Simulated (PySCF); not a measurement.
Gas-phase reaction: 2 SiHCl2 + 4 CH2 ⇌ CH3SiCl3 + SiCl + C3H7 (n-propyl)

Computed with PySCF (xtb for GFN2) and rigid-rotor harmonic-oscillator thermochemistry at 1 bar. † marks an energy on the PBE0/def2-TZVP geometry and frequencies; other levels use their own. CCSD(T) freezes the core. 6-31G* has spherical d functions here. Open shells (unrestricted): SiHCl2 (multiplicity 2), CH2 (multiplicity 3), SiCl (multiplicity 2, electronic degeneracy 4), C3H7 (n-propyl) (multiplicity 2); the rest are closed-shell singlets. GFN2 has no spin-polarisation term. Spin-orbit splitting is ignored; it lowers the true energy and changes the entropy of SiCl. B3LYP is the form with VWN-RPA correlation. No R ln 2 is added for the mirror-image form of C3H7 (n-propyl). SiHCl2: computed as isolated molecules; such fragments, hydroxides, amides, oligomers or adducts are transient or little studied in the gas. CCSD(T) isn't extrapolated to the basis-set limit. The harmonic model lacks anharmonicity and excited electronic states, which grow with temperature; levels with a mode under 35 cm⁻¹ are left out. Internal rotation in CH3SiCl3, C3H7 (n-propyl) is treated as a harmonic vibration of one conformer, which makes the entropy rough. Warning, point group unlike the PBE0 one: C3H7 (n-propyl) (GFN2-xTB).

ΔH° and ΔS° at 298 K: B3LYP/6-31G* -1574 kJ, -501 J/K; CCSD(T)/def2-SVP† -1524 kJ, -498 J/K; GFN2-xTB -2042 kJ, -481 J/K; PBE0/def2-TZVP -1546 kJ, -498 J/K; r2SCAN/def2-TZVP† -1477 kJ, -498 J/K.

**Question.** With the heat capacities included, give log10 K (1 bar) at 500, 800, 1400, 1800, 2000 K from B3LYP/6-31G*, CCSD(T)/def2-SVP†, GFN2-xTB, PBE0/def2-TZVP, r2SCAN/def2-TZVP†.

**Answer.** 
```json
[
 {"T (K)": "500", "B3LYP/6-31G*": "138.1", "CCSD(T)/def2-SVP†": "133.0", "GFN2-xTB": "188.0", "PBE0/def2-TZVP": "135.3", "r2SCAN/def2-TZVP†": "128.1"},
 {"T (K)": "800", "B3LYP/6-31G*": "76.2", "CCSD(T)/def2-SVP†": "73.1", "GFN2-xTB": "107.7", "PBE0/def2-TZVP": "74.5", "r2SCAN/def2-TZVP†": "70.0"},
 {"T (K)": "1400", "B3LYP/6-31G*": "32.1", "CCSD(T)/def2-SVP†": "30.5", "GFN2-xTB": "50.5", "PBE0/def2-TZVP": "31.3", "r2SCAN/def2-TZVP†": "28.7"},
 {"T (K)": "1800", "B3LYP/6-31G*": "19.2", "CCSD(T)/def2-SVP†": "18.0", "GFN2-xTB": "33.7", "PBE0/def2-TZVP": "18.6", "r2SCAN/def2-TZVP†": "16.6"},
 {"T (K)": "2000", "B3LYP/6-31G*": "14.8", "CCSD(T)/def2-SVP†": "13.7", "GFN2-xTB": "27.9", "PBE0/def2-TZVP": "14.2", "r2SCAN/def2-TZVP†": "12.4"}
]
```
